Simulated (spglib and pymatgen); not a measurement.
KNaMg₂F₆ structure problem

This cell was written in a non-standard basis with a shifted origin.

```
CELL_PARAMETERS angstrom
      0.00000    -4.00758     0.00000
      0.00000     4.00758     7.99487
     -4.00758    -4.00758     0.00000
ATOMIC_POSITIONS crystal
  F  0.72814 0.14982 0.11449
  F  0.24110 0.66278 0.11449
  F  0.98462 0.90630 0.61449
  F  0.48462 0.40630 0.61449
  F  0.72814 0.14982 0.61449
  F  0.24110 0.66278 0.61449
  K  0.48462 0.40630 0.11449
  Mg 0.23125 0.15293 0.61449
  Mg 0.73799 0.65967 0.61449
  Na 0.98462 0.90630 0.11449
```

Reduce this cell to its standard setting and name the space group.

Tetragonal, point group 4/mmm, Pearson symbol tP10; the primitive cell holds 10 atoms. Sites, in one of the equivalent choices of origin:

Space group P4/mmm (No. 123); a = 4.0076 Å, b = 4.0076 Å, c = 7.9949 Å, α = 90.00°, β = 90.00°, γ = 90.00°

```tsv
atom	site	symmetry	x	y	z
K	1d	4/mmm	0.5000	0.5000	0.5000
Na	1c	4/mmm	0.5000	0.5000	0.0000
Mg	2g	4mm	0.0000	0.0000	0.2466
F	4i	2mm.	0.0000	0.5000	0.2435
F	1a	4/mmm	0.0000	0.0000	0.0000
F	1b	4/mmm	0.0000	0.0000	0.5000
```

Structure: Materials Project mp-1223318, relaxed with DFT. (spglib and pymatgen; tolerance 0.01 Å.)
